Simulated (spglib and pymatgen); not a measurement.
A powder of RbCrSe₂ is trigonal.

Simulated powder pattern, Cu Kα, λ = 1.54184 Å (kinematic, ideal powder, no thermal factors, no anomalous dispersion; the 18 strongest lines at most, above 1 %, up to 2θ = 90°):

```tsv
2θ (°)	I/Imax (%)
11.43	12
26.98	16
27.81	16
30.90	41
33.04	100
34.75	15
38.24	11
41.20	15
47.16	46
47.69	14
57.44	7.1
58.59	16
58.78	18
59.89	19
62.50	6.5
78.39	6.5
78.56	15
87.71	7.7
```

**Question.** Assign Miller indices and find the cell.

**Answer.** Centring R, a = 3.855 Å, b = 3.855 Å, c = 23.233 Å, α = 90.00°, β = 90.00°, γ = 120.00°. Lines: 11.43° (0003), 26.98° (1 0 -1 1), 27.81° (0 1 -1 2), 30.90° (1 0 -1 4), 33.04° (0 1 -1 5), 34.75° (0009), 38.24° (1 0 -1 7), 41.20° (0 1 -1 8), 47.16° (1 1 -2 0), 47.69° (1 0 -1 10), 57.44° (0 2 -2 4), 58.59° (1 0 -1 13), 58.78° (2 0 -2 5), 59.89° (1 1 -2 9), 62.50° (0 1 -1 14), 78.39° (0 2 -2 13), 78.56° (1 2 -3 5), 87.71° (3 0 -3 0). The structure behind the pattern has space group R3m, hexagonal axes (No. 160); the lines alone need not fix it.

Coordinates from mp-1206603 of the Materials Project (computed, not measured). (spglib and pymatgen; tolerance 0.01 Å.)
